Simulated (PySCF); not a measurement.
Gas-phase reaction: BH2F + BF3 = 2 BF2 + H2

Method: PySCF energies plus ideal-gas RRHO corrections (1 bar). † marks an energy on the PBE0/def2-TZVP geometry and frequencies; other levels use their own. MP2 and CCSD(T) freeze the core. 6-31G* has spherical d functions here. Open shells (unrestricted): BF2 (multiplicity 2); the rest are closed-shell singlets. B3LYP is the form with VWN-RPA correlation. BH2F: computed as isolated molecules; such fragments, hydroxides, amides, oligomers or adducts are transient or little studied in the gas. MP2 isn't extrapolated to the basis-set limit; its ΔH°(298 K) is 451.3 kJ in def2-SVP and 442.4 kJ in def2-TZVPP. CCSD(T) isn't extrapolated to the basis-set limit; its ΔH°(298 K) is 456.8 kJ in def2-SVP and 447.3 kJ in def2-TZVPP. The harmonic model lacks anharmonicity and excited electronic states, which grow with temperature; levels with a mode under 35 cm⁻¹ are left out.

```
level              ΔE electronic, kJ  ΔH°(298 K), kJ  ΔS°(298 K), J/K  ΔG°(1800 K), kJ
-----------------  -----------------  --------------  ---------------  ---------------
B3LYP/def2-TZVP†                 450             429              146              154
CCSD(T)/def2-SVP†                477             457              146              181
HF/6-31G*                        425             402              147              123
M06-2X/def2-TZVP†                453             432              146              157
MP2/def2-SVP†                    471             451              146              176
PBE/def2-TZVP†                   432             412              146              137
PBE0/def2-QZVP†                  447             426              146              151
r2SCAN/def2-TZVP†                427             407              146              132
LDA/def2-TZVP†                   482             461              146              186
```
ΔH° is lowest at HF/6-31G* and highest at LDA/def2-TZVP†. No reference value is set beside these.
